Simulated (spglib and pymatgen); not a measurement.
## CsSrF₃: a form to analyse

```cif
data_CsF3Sr
_chemical_formula_sum 'Cs1 Sr1 F3'
_space_group_name_H-M_alt 'Pm-3m'
_space_group_IT_number 221
_space_group_name_Hall '-P 4 2 3'
_cell_length_a 4.76325
_cell_length_b 4.76325
_cell_length_c 4.76325
_cell_angle_alpha 90.000
_cell_angle_beta 90.000
_cell_angle_gamma 90.000
loop_
_atom_site_label
_atom_site_type_symbol
_atom_site_symmetry_multiplicity
_atom_site_Wyckoff_symbol
_atom_site_fract_x
_atom_site_fract_y
_atom_site_fract_z
_atom_site_occupancy
Cs1 Cs 1 a 0.00000 0.00000 0.00000 1
Sr1 Sr 1 b 0.50000 0.50000 0.50000 1
F1 F 3 c 0.00000 0.50000 0.50000 1
```

With the formal charges Cs +1, Sr +2, F -1, give the electrostatic site potentials and the Ewald energy per formula unit.

Ewald energy -37.42 eV per CsSrF3 (-3610 kJ/mol). Potentials: Cs (1a) -8.14 V, Sr (1b) -18.71 V, F (3c) 9.76 V (zero of potential: the cell average). This is the point-charge term alone, without repulsion, polarisation or covalency.

The structure is the DFT-relaxed one (GGA, GGA+U or r2SCAN) of Materials Project entry mp-8397. Analysis: spglib and pymatgen, 0.01 Å.
